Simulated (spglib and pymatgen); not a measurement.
## CsFeCoF6 in Imma

Space group Imma (No. 74); a = 7.390 Å, b = 7.535 Å, c = 10.570 Å, α = β = γ = 90.00°

| atom | site | symmetry | x | y | z |
|---|---|---|---|---|---|
| Cs | 4e | mm2 | 0.0000 | 0.2500 | 0.6229 |
| Fe | 4a | 2/m.. | 0.0000 | 0.0000 | 0.0000 |
| Co | 4c | .2/m. | 0.2500 | 0.2500 | 0.2500 |
| F | 4e | mm2 | 0.0000 | 0.7500 | 0.0668 |
| F | 4e | mm2 | 0.0000 | 0.2500 | 0.3223 |
| F | 16j | 1 | 0.1901 | 0.0498 | 0.1209 |

**Question.** What layers does a cut along (100) meet, and what is the surface unit cell?

**Answer.** Surface mesh 7.535 Å × 10.570 Å, angle 90.0°, area 79.65 Å². The stacking repeats (up to a lateral shift) every 3.695 Å. Layers (atoms within 0.1 Å grouped), per mesh:

| layer | height (Å) | atoms | gap to next (Å) |
|---|---|---|---|
| 1 | 0.00 | F4 | 0.44 |
| 2 | 0.44 | Co2 | 0.44 |
| 3 | 0.89 | F4 | 1.40 |
| 4 | 2.29 | Cs2 F4 Fe2 | 1.40 |

Structure: Materials Project mp-1226043, relaxed with DFT. By spglib and pymatgen, symprec 0.01 Å.
